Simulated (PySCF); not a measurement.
Gas-phase reaction: 5 CH₂CHF → 4 CH₂F + C₄H₆ (butadiene) + C₂HF

Computed with PySCF and rigid-rotor harmonic-oscillator thermochemistry at 1 bar. † marks an energy on the PBE0/def2-TZVP geometry and frequencies; other levels use their own. MP2 freezes the core. 6-31G* has spherical d functions here. Open shells (unrestricted): CH₂F (multiplicity 2); the rest are closed-shell singlets. B3LYP is the form with VWN-RPA correlation. CH₂F: computed as isolated molecules; such fragments, hydroxides, amides, oligomers or adducts are transient or little studied in the gas. MP2 isn't extrapolated to the basis-set limit.

| level | ΔH°(298 K), kJ |
|---|---|
| B3LYP/def2-TZVP† | [?] |
| HF/6-31G* | [?] |
| MP2/def2-SVP† | 784 |
| MP2/def2-TZVPP† | 804 |
| PBE0/def2-SVP† | 784 |
| PBE0/def2-TZVP | 773 |
| ωB97X-V/def2-TZVP† | [?] |

Fill in the missing entries.


- B3LYP/def2-TZVP†, ΔH°(298 K), kJ: 770
- HF/6-31G*, ΔH°(298 K), kJ: 595
- ωB97X-V/def2-TZVP†, ΔH°(298 K), kJ: 800
